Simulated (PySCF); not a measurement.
Gas-phase reaction: I2 + 2 HO2 → 2 HOI + O2

Method: PySCF energies (xtb for GFN2) plus ideal-gas RRHO corrections (1 bar). † marks an energy on the PBE0/def2-TZVP geometry and frequencies; other levels use their own. MP2 and CCSD(T) freeze the core. Open shells (unrestricted): HO2 (multiplicity 2), O2 (multiplicity 3); the rest are closed-shell singlets. GFN2 has no spin-polarisation term. I: scalar-relativistic def2 core potential, no spin-orbit coupling. MP2 isn't extrapolated to the basis-set limit. CCSD(T) isn't extrapolated to the basis-set limit.

```
level                ΔH°(298 K), kJ
-------------------  --------------
CCSD(T)/def2-TZVPP†             [?]
GFN2-xTB                        -82
M06-2X/def2-TZVP†               [?]
MP2/def2-SVP†                  -230
PBE/def2-TZVP†                 -184
PBE0/def2-QZVP†                 [?]
PBE0/def2-SVP†                 -144
r2SCAN/def2-TZVP†               [?]
LDA/def2-TZVP†                 -196
ωB97X-V/def2-TZVP†             -189
```

Task: What belongs in the gaps?

Result: 
- CCSD(T)/def2-TZVPP†, ΔH°(298 K), kJ: -209
- M06-2X/def2-TZVP†, ΔH°(298 K), kJ: -192
- PBE0/def2-QZVP†, ΔH°(298 K), kJ: -183
- r2SCAN/def2-TZVP†, ΔH°(298 K), kJ: -190
